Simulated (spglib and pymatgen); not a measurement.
## Pm2(WO4)3 structure problem

Space group C2/c (No. 15); a = 7.7673 Å, b = 11.5501 Å, c = 11.5154 Å, α = 90.00°, β = 109.42°, γ = 90.00°

```json
[
 {"atom": "Pm", "site": "8f", "symmetry": "1", "x": "0.1651", "y": "0.3764", "z": "0.0941"},
 {"atom": "W", "site": "8f", "symmetry": "1", "x": "0.1442", "y": "0.1062", "z": "0.5492"},
 {"atom": "W", "site": "4e", "symmetry": "2", "x": "0.0000", "y": "0.6327", "z": "0.2500"},
 {"atom": "O", "site": "8f", "symmetry": "1", "x": "0.3727", "y": "0.2096", "z": "0.1098"},
 {"atom": "O", "site": "8f", "symmetry": "1", "x": "0.3350", "y": "0.0433", "z": "0.2803"},
 {"atom": "O", "site": "8f", "symmetry": "1", "x": "0.3621", "y": "0.0490", "z": "0.5405"},
 {"atom": "O", "site": "8f", "symmetry": "1", "x": "0.4388", "y": "0.4628", "z": "0.0754"},
 {"atom": "O", "site": "8f", "symmetry": "1", "x": "0.2801", "y": "0.3220", "z": "0.3042"},
 {"atom": "O", "site": "8f", "symmetry": "1", "x": "0.0534", "y": "0.2157", "z": "0.4399"}
]
```

Primitive lattice vectors (Å):
```
 3.8836  -5.7750   0.0000
 3.8836   5.7750   0.0000
-3.8293   0.0000  10.8600
```

Task: Compute the reciprocal basis b1, b2, b3 (a_i·b_j = 2π δ_ij).

Result: rows in 1/Å:
```
 0.8089  -0.5440   0.2852
 0.8089   0.5440   0.2852
 0.0000   0.0000   0.5786
```

Zone volume 0.5092 Å⁻³.

Task: Reduce the Γ-centred 7×7×4 Monkhorst–Pack mesh by symmetry and time reversal: how many points are left?

Result: 60 of 196.

Structure: Materials Project mp-1209910, relaxed with DFT. Worked out with spglib and pymatgen to 0.01 Å.
